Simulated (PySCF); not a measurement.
(Z)-1-bromo-1,2-difluoroprop-1-ene (C3H3BrF2), SMILES C(/F)(C)=C(/Br)F.

Coordinates come from a B3LYP-D3(BJ)/def2-SVP optimisation.

Two levels are set side by side: TDDFT-PBE/def2-SVPD (PySCF) and TDDFT-ωB97X/def2-SVPD (PySCF). Vertical, same geometry. The lowest singlet is HOMO→LUMO 100 % with PBE and HOMO→LUMO 81 % with the other functional; states are paired by order. Differences are taken from unrounded values.

```
quantity                               TDDFT-ωB97X
-------------------------------------  -----------
lowest singlet excitation (eV)                5.59
lowest triplet excitation (TDA) (eV)          4.19
first bright state (f over 0.05) (eV)         7.05
its oscillator strength                       0.48
```

Question: What does TDDFT-PBE give, and how far is it from TDDFT-ωB97X? (The exact figures need the calculation; the answer reports its results.)

Answer: 
| quantity | TDDFT-PBE | TDDFT-PBE minus TDDFT-ωB97X |
|---|---|---|
| lowest singlet excitation (eV) | 4.75 | -0.83 |
| lowest triplet excitation (TDA) (eV) | 4.13 | -0.06 |
| first bright state (f over 0.05) (eV) | 6.28 | -0.77 |
| its oscillator strength | 0.31 | -0.17 |

Functionals without exact exchange tend to place singlet excitations lower, as here. Differences between two approximate levels are no errors against the true value.

Rough cost on one machine, each run with all the roots and properties that it gave: TDDFT-ωB97X against TDDFT-PBE about 8 times.
